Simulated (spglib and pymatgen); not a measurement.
Li₂Pr₂Ge₃ in Cmcm

Space group Cmcm (No. 63); a = 4.474 Å, b = 18.805 Å, c = 6.960 Å, α = β = γ = 90.00°

```
atom  site  symmetry       x       y       z
----  ----  --------  ------  ------  ------
Li      8f       m..  0.0000  0.1904  0.0619
Pr      4c       m2m  0.0000  0.5524  0.2500
Pr      4c       m2m  0.0000  0.3415  0.2500
Ge      8f       m..  0.0000  0.0613  0.5685
Ge      4c       m2m  0.0000  0.7201  0.2500
```

All Ge atoms are moved by 0.15 Å along [100], the rest is kept.

**Question.** What space group results, and how do the sites split?

**Answer.** Orthorhombic, point group mm2 (order 4, from 8), Pearson symbol oS28. Sites in one of the equivalent settings:

Space group Ama2 (No. 40); a = 6.9596 Å, b = 18.8048 Å, c = 4.4745 Å, α = β = γ = 90.00°

```csv
atom,site,symmetry,x,y,z
Li,8c,1,0.0619,0.1904,0.0000
Pr,4b,m..,0.2500,0.0524,0.5000
Pr,4b,m..,0.2500,0.3415,0.0000
Ge,8c,1,0.0685,0.4387,0.4665
Ge,4b,m..,0.2500,0.2201,0.4665
```

The structure is the DFT-relaxed one (GGA, GGA+U or r2SCAN) of Materials Project entry mp-1104368. (spglib and pymatgen; tolerance 0.01 Å.)
